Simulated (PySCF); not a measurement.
trifluoroiodomethane (CF3I), SMILES C(I)(F)(F)F. Geometry optimised at PBE0-D3(BJ)/def2-SVP. The def2 effective core potentials stand for the cores of I; spin–orbit coupling is left out.

The numbers are results of PBE0-D3(BJ)/def2-SVP in PySCF, not measurements.

Harmonic wavenumbers (cm⁻¹): 272, 272, 285, 552, 552, 767, 1105, 1281, 1281. Rotational constants (GHz): 5.779, 1.516, 1.516; symmetry number 3.

Question: Work out the zero-point energy and the ideal-gas rigid-rotor harmonic-oscillator thermochemistry at 298.15 K and 1 atm.

Answer: ZPE = ½ Σ hcν = ½ × 6366 cm⁻¹ = 38.07 kJ/mol. H − E(el) = 52.89 kJ/mol. Entropy in J/(mol K): translation 174.57, rotation 106.28, vibration 25.56, total 306.40. G − E(el) = -38.46 kJ/mol. Cp = 69.75 J/(mol K).
